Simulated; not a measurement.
# A thicker film of NaMgF3 (001), NaF faces from two thinner ones

In a field along its normal an insulating film takes a dipole p. Written as a length, p/(ε₀AE), it should grow by 1 − 1/ε for each ångström added.

How it was computed: unnamed code, plane waves with PAW datasets (the program's set soft_2), PBE; perovskite films relaxed at a bulk in-plane lattice constant near the measured one, then held in weak fields of both signs with a dipole correction (A is the cell's area, E the outer field).

| run | distance between the outer atoms (Å) | p/(ε₀AE) (Å) |
| --- | --- | --- |
| 2 units | 7.994 | 4.919 |
| 3 units | 11.988 | 6.858 |
| 5 units | 19.978 | ? |

Q: Estimate the withheld value from the rows shown.

Two rows fix a line: slope = (6.858 − 4.919) / (11.988 − 7.994) = 0.4855, intercept 1.0379. That slope means ε = 1/(1 − 0.4855) = 1.94. At 19.978 it gives 0.4855 × 19.978 + 1.0379 = 10.737 Å, beyond the rows fitted. Rounding of the rows alone allows about ±0.004 Å there; two rows can't show whether the line holds.

The run itself gives 10.739 Å: a miss of +0.002 Å, or 0.0 % of the value. The length is met to within 1 %, though ε is more sensitive than the length: the two thickest films give ε = 1.94.

**Limits.** This is the electronic response alone. A unit is one step of the cut along the normal (a plane, a pair of planes or a cell), and the layers relax along it, away from their bulk spacing where the functional's lattice constant differs from the one held.

Measured cost of this study's runs, whether or not they are used above, all on 4 threads of Arm Neoverse V1, shared host:

| run | level | formula | atoms | k-mesh | cutoff | runs | wall time |
| --- | --- | --- | --- | --- | --- | --- | --- |
| relaxation of atoms | PBE | Na3Mg2F7 | 12 | 8×8×1 | 420 eV | 3 | 42 to 69 s each |
| SCF | PBE | Na3Mg2F7 | 12 | 8×8×1 | 420 eV | 2 | 12 s each |
| relaxation of atoms | PBE | Na4Mg3F10 | 17 | 8×8×1 | 420 eV | 1 | 2.1 min |
| SCF | PBE | Na4Mg3F10 | 17 | 8×8×1 | 420 eV | 2 | 25 to 26 s each |
| relaxation of atoms and DOS | PBE | Na6Mg5F16 | 27 | 8×8×1 | 420 eV | 1 | 6.4 min |
| SCF | PBE | Na6Mg5F16 | 27 | 8×8×1 | 420 eV | 2 | 63 to 64 s each |
| relaxation of atoms | PBE | Na6Mg5F16 | 27 | 8×8×1 | 420 eV | 2 | 2.9 min each |
| SCF and bands | PBE | NaMgF3 | 5 | 8×8×8 | 420 eV | 1 | 2 s |
| align-bands (post-processing) | PBE | Na6Mg5F16 | 27 | – | – | 2 | 0.08 to 0.09 s each |
| SCF | HSE06 | NaMgF3 | 5 | 6×6×6 | 420 eV | 1 | 11 s |
